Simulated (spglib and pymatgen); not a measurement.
# NdSiGe: one structure

The cell below is in an arbitrary setting: basis, origin, orientation and order of atoms are not standard.

```xyz
12
Lattice="0.0000 4.1509 0.0000 2.0669 2.0755 -23.0389 -4.1338 0.0000 15.3593" Properties=species:S:1:pos:R:3 pbc="T T T"
Ge    -2.9053     4.4922     2.8600
Ge    -2.9053     2.4167     9.0175
Ge    -0.8384     0.3413     1.3379
Ge    -0.8384     2.4167    -4.8197
Nd     1.2285     4.4921   -18.9513
Nd    -0.8384     4.4921    -7.5695
Nd    -0.8384     2.4167   -11.2717
Nd     1.2285     2.4167   -15.2491
Si    -0.8384     4.4922    -1.1807
Si    -2.9053     2.4167     6.4989
Si    -0.8384     2.4167    -2.3010
Si    -2.9053     4.4922     5.3786
```

Q: Reduce this cell to its standard setting and name the space group.

A: Orthorhombic, point group mmm, Pearson symbol oI12; the primitive cell holds 6 atoms. Sites, in one of the equivalent choices of origin:

Space group Imma (No. 74); a = 4.1338 Å, b = 4.1509 Å, c = 15.3593 Å, α = β = γ = 90.00°

```json
[
 {"atom": "Nd", "site": "4e", "symmetry": "mm2", "x": "0.0000", "y": "0.2500", "z": "0.6205"},
 {"atom": "Si", "site": "4e", "symmetry": "mm2", "x": "0.0000", "y": "0.2500", "z": "0.0365"},
 {"atom": "Ge", "site": "4e", "symmetry": "mm2", "x": "0.0000", "y": "0.2500", "z": "0.2005"}
]
```

The structure is the DFT-relaxed one (GGA, GGA+U or r2SCAN) of Materials Project entry mp-1077182. By spglib and pymatgen, symprec 0.01 Å.
